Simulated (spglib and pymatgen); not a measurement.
```cif
data_Co9In3S6Sn3
_chemical_formula_sum 'In3 Co9 Sn3 S6'
_space_group_name_H-M_alt 'R-3m :H'
_space_group_IT_number 166
_space_group_name_Hall '-R 3 2"'
_cell_length_a 5.31052
_cell_length_b 5.31052
_cell_length_c 13.66212
_cell_angle_alpha 90.000
_cell_angle_beta 90.000
_cell_angle_gamma 120.000
loop_
_atom_site_label
_atom_site_type_symbol
_atom_site_symmetry_multiplicity
_atom_site_Wyckoff_symbol
_atom_site_fract_x
_atom_site_fract_y
_atom_site_fract_z
_atom_site_occupancy
In1 In 3 b 0.00000 0.00000 0.50000 1
Co1 Co 9 e 0.00000 0.50000 0.00000 1
Sn1 Sn 3 a 0.00000 0.00000 0.00000 1
S1 S 6 c 0.00000 0.00000 0.22144 1
```

### Question
Decompose the zone-centre vibrations into irreducible representations and say which are IR or Raman active.

### Answer
Point group -3m, 7 atoms in the primitive cell, 21 modes. Γ = A1g + Eg + A1u + 5A2u + 6Eu. Acoustic: A2u + Eu. IR active: 4A2u + 5Eu. Raman active: A1g + Eg. Silent: A1u. (Labels as in phonopy's character tables, standard setting.)

Structure: Materials Project mp-1077901, relaxed with DFT. Analysis: spglib and pymatgen, 0.01 Å.
